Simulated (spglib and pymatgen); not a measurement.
## RbFeSe2O7: a form to analyse

```yaml
crystal:
  lattice:
    - [2.76013, 1.59356, 13.98990]
    - [-2.76013, 1.59356, 13.98990]
    - [0.00000, -3.18712, 13.98990]
  atoms:
    - { symbol: Rb, position: [0.00000, 0.00000, 0.00000] }
    - { symbol: Rb, position: [0.50000, 0.50000, 0.50000] }
    - { symbol: Fe, position: [0.09880, 0.09880, 0.09880] }
    - { symbol: Fe, position: [0.90120, 0.90120, 0.90120] }
    - { symbol: Se, position: [0.38623, 0.38623, 0.38623] }
    - { symbol: Se, position: [0.61377, 0.61377, 0.61377] }
    - { symbol: Se, position: [0.22830, 0.22830, 0.22830] }
    - { symbol: Se, position: [0.77170, 0.77170, 0.77170] }
    - { symbol: O, position: [0.23380, 0.73130, 0.23380] }
    - { symbol: O, position: [0.76620, 0.26870, 0.76620] }
    - { symbol: O, position: [0.23380, 0.23380, 0.73130] }
    - { symbol: O, position: [0.76620, 0.76620, 0.26870] }
    - { symbol: O, position: [0.73130, 0.23380, 0.23380] }
    - { symbol: O, position: [0.26870, 0.76620, 0.76620] }
    - { symbol: O, position: [0.52830, 0.04875, 0.04875] }
    - { symbol: O, position: [0.47170, 0.95125, 0.95125] }
    - { symbol: O, position: [0.04875, 0.52830, 0.04875] }
    - { symbol: O, position: [0.95125, 0.47170, 0.95125] }
    - { symbol: O, position: [0.04875, 0.04875, 0.52830] }
    - { symbol: O, position: [0.95125, 0.95125, 0.47170] }
    - { symbol: O, position: [0.65283, 0.65283, 0.65283] }
    - { symbol: O, position: [0.34717, 0.34717, 0.34717] }
```

Task: Convert this structure to an XYZ file.

Result: 
```xyz
22
Lattice="2.7601 1.5936 13.9899 -2.7601 1.5936 13.9899 0.0000 -3.1871 13.9899" Properties=species:S:1:pos:R:3 pbc="T T T"
Rb     2.7601     1.5936    13.9899
Rb     0.0000     0.0000    20.9849
Fe     0.0000     0.0000     4.1466
Fe     0.0000     0.0000    37.8231
Se     0.0000     0.0000    16.2101
Se     0.0000     0.0000    25.7596
Se     0.0000     0.0000     9.5817
Se     0.0000     0.0000    32.3880
O     -1.3732     0.7928    16.7725
O      1.3732    -0.7928    25.1972
O      0.0000    -1.5856    16.7725
O      0.0000     1.5856    25.1972
O      1.3732     0.7928    16.7725
O     -1.3732    -0.7928    25.1972
O      1.3236     0.7642     8.7549
O     -1.3236    -0.7642    33.2148
O     -1.3236     0.7642     8.7549
O      1.3236    -0.7642    33.2148
O      0.0000    -1.5284     8.7549
O      0.0000     1.5284    33.2148
O      0.0000     0.0000    27.3992
O      0.0000     0.0000    14.5705
```

Coordinates from mp-703253 of the Materials Project (computed, not measured). Worked out with spglib and pymatgen to 0.01 Å.
